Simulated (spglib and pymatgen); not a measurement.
**MgMn₃Te₄ in P-4m2**

Space group P-4m2 (No. 115); a = 4.533 Å, b = 4.533 Å, c = 12.751 Å, α = 90.00°, β = 90.00°, γ = 90.00°

```csv
atom,site,symmetry,x,y,z
Mg,1a,-4m2,0.0000,0.0000,0.0000
Mn,2f,2mm.,0.5000,0.5000,0.2524
Mn,1d,-4m2,0.0000,0.0000,0.5000
Te,2g,2mm.,0.5000,0.0000,0.3759
Te,2g,2mm.,0.0000,0.5000,0.1290
```

Do the factor-group analysis of the Γ-point phonons.

Point group -42m, 8 atoms in the primitive cell, 24 modes. Γ = 3A1 + 5B2 + 8E. Acoustic: B2 + E. IR active: 4B2 + 7E. Raman active: 3A1 + 4B2 + 7E. Silent: none. (Labels as in phonopy's character tables, standard setting.)

Which tensor components does the point group allow?


```
Property                                                                               Result
------------------------  -------------------------------------------------------------------
Point group                                                                              -42m
Centre of inversion                                                                        no
Chiral (Sohncke) group                                                                     no
Spontaneous polarisation                                                            forbidden
Dielectric tensor                                       2 independent; non-zero ε11, ε22, ε33
Piezoelectric tensor                               2 independent; non-zero d15, d24, d31, d32
Elastic tensor            6 independent; non-zero C11, C12, C13, C22, C23, C33, C44, C55, C66
```

(Cartesian frame: a along x, b in the xy plane; Voigt indices.)

The structure is the DFT-relaxed one (GGA, GGA+U or r2SCAN) of Materials Project entry mp-1221976. (spglib and pymatgen; tolerance 0.01 Å.)
